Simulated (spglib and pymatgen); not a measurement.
This cell was written in a non-standard basis with a shifted origin.

```
CELL_PARAMETERS angstrom
     -7.44580   -12.29920     3.70762
     -9.33043    -7.11801    -4.94399
     -4.21452   -13.54622     2.25693
ATOMIC_POSITIONS crystal
  O  0.43329 0.08438 0.11968
  O  0.79423 0.71514 0.36587
  O  0.12534 0.89338 0.42478
  O  0.47596 0.54810 0.28746
  O  0.43750 0.57842 0.93584
  O  0.77491 0.24082 0.80044
  O  0.43259 0.58438 0.12038
  O  0.12254 0.39338 0.42758
  O  0.75271 0.25666 0.01065
  O  0.13025 0.88742 0.24024
  O  0.78475 0.73098 0.56336
  O  0.10874 0.41913 0.85310
  O  0.78793 0.23098 0.56018
  O  0.10036 0.42370 0.05968
  O  0.45410 0.05267 0.50752
  O  0.81013 0.21514 0.34997
  O  0.47520 0.55267 0.48642
  O  0.08764 0.91913 0.87420
  O  0.08688 0.92370 0.07316
  O  0.78142 0.73590 0.18031
  O  0.12955 0.38742 0.24094
  O  0.46248 0.04810 0.30094
  O  0.44030 0.07842 0.93304
  O  0.78142 0.23590 0.18031
  O  0.76861 0.75666 0.99475
  O  0.77809 0.74082 0.79726
  V  0.23456 0.28483 0.09140
  V  0.32828 0.18697 0.26922
  V  0.60337 0.88099 0.36187
  V  0.33242 0.68697 0.26508
  V  0.66929 0.38099 0.29595
  V  0.23042 0.78483 0.09554
  V  0.62828 0.38747 0.96704
  V  0.93456 0.08433 0.39358
  V  0.89355 0.09081 0.06467
  V  0.95947 0.59081 0.99875
  V  0.63142 0.88747 0.96390
  V  0.93142 0.58433 0.39672
```

Task: Find the space group, the conventional cell and the occupied Wyckoff positions.

Result: Monoclinic, point group 2/m, Pearson symbol mP38; the primitive cell holds 38 atoms. Sites, in one of the equivalent choices of origin:

Space group P2₁/c (No. 14); a = 10.2590 Å, b = 3.7551 Å, c = 12.1682 Å, α = γ = 90.00°, β = 100.84°

| atom | site | symmetry | x | y | z |
|---|---|---|---|---|---|
| V | 4e | 1 | 0.0035 | 0.4670 | 0.1486 |
| V | 4e | 1 | 0.6358 | 0.4979 | 0.0868 |
| V | 4e | 1 | 0.3664 | 0.4984 | 0.2148 |
| O | 4e | 1 | 0.0001 | 0.9895 | 0.1833 |
| O | 4e | 1 | 0.3864 | 0.4984 | 0.3815 |
| O | 4e | 1 | 0.5884 | 0.4986 | 0.2459 |
| O | 2c | -1 | 0.0000 | 0.0000 | 0.5000 |
| O | 4e | 1 | 0.8017 | 0.4933 | 0.1139 |
| O | 4e | 1 | 0.1984 | 0.4920 | 0.1776 |
| O | 4e | 1 | 0.4088 | 0.0003 | 0.5603 |

The structure is the DFT-relaxed one (GGA, GGA+U or r2SCAN) of Materials Project entry mp-1201338. Analysis: spglib and pymatgen, 0.01 Å.
